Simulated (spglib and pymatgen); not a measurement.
Simulated powder pattern, Co Kα, λ = 1.79026 Å (kinematic, ideal powder, no thermal factors, no anomalous dispersion; the 14 strongest lines at most, above 1 %, up to 2θ = 90°):

```
2θ (°)  I/Imax (%)
------  ----------
20.62           28
24.42          100
25.98           14
33.58           70
33.61           11
34.79           57
37.06           37
40.79           22
41.95           27
48.42          9.8
49.13           12
64.96           12
70.58           11
70.85           10
```

### Question
Pick the candidate that matches the pattern.
A. VPO5, P4/n, origin choice 1 (No. 85), a = b = 6.1845 Å, c = 4.2173 Å, α = β = γ = 90.00°
B. VPO5, Cc (No. 9), a = 7.2330 Å, b = 6.9390 Å, c = 7.2322 Å, α = γ = 90.00°, β = 116.93°
C. VPO5, P4/n, origin choice 1 (No. 85), a = b = 6.0250 Å, c = 4.3109 Å, α = β = γ = 90.00°
D. VPO5, C2/m (No. 12), a = 8.7713 Å, b = 6.1975 Å, c = 6.2050 Å, α = γ = 90.00°, β = 105.16°

### Answer
D, VPO5, C2/m (No. 12), a = 8.7713 Å, b = 6.1975 Å, c = 6.2050 Å, α = γ = 90.00°, β = 105.16°

Other candidates: VPO5, DFT-relaxed, Materials Project mp-556459; VPO5, DFT-relaxed, Materials Project mp-559299; VPO5, DFT-relaxed, Materials Project mp-763482.

Structure: Materials Project mp-1104567, relaxed with DFT. By spglib and pymatgen, symprec 0.01 Å.
